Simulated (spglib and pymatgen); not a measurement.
MnVO4 in Cmcm

Space group Cmcm (No. 63); a = 5.6761 Å, b = 8.3031 Å, c = 6.4570 Å, α = β = γ = 90.00°

```csv
atom,site,symmetry,x,y,z
Mn,4a,2/m..,0.0000,0.0000,0.0000
V,4c,m2m,0.0000,0.6486,0.2500
O,8f,m..,0.0000,0.2276,0.5371
O,8g,..m,0.2417,0.0270,0.2500
```

Problem. Expand the sites to the full conventional cell.

Solution. 24 atoms, in fractional coordinates:

```csv
atom,x,y,z
Mn,0.0000,0.0000,0.0000
Mn,0.0000,0.0000,0.5000
Mn,0.5000,0.5000,0.0000
Mn,0.5000,0.5000,0.5000
V,0.0000,0.3514,0.7500
V,0.0000,0.6486,0.2500
V,0.5000,0.1486,0.2500
V,0.5000,0.8514,0.7500
O,0.0000,0.2276,0.5371
O,0.0000,0.2276,0.9629
O,0.0000,0.7724,0.0371
O,0.0000,0.7724,0.4629
O,0.5000,0.2724,0.0371
O,0.5000,0.2724,0.4629
O,0.5000,0.7276,0.5371
O,0.5000,0.7276,0.9629
O,0.2417,0.0270,0.2500
O,0.2417,0.9730,0.7500
O,0.2583,0.4730,0.7500
O,0.2583,0.5270,0.2500
O,0.7417,0.4730,0.7500
O,0.7417,0.5270,0.2500
O,0.7583,0.0270,0.2500
O,0.7583,0.9730,0.7500
```

The structure is the DFT-relaxed one (GGA, GGA+U or r2SCAN) of Materials Project entry mp-25321. Analysis: spglib and pymatgen, 0.01 Å.
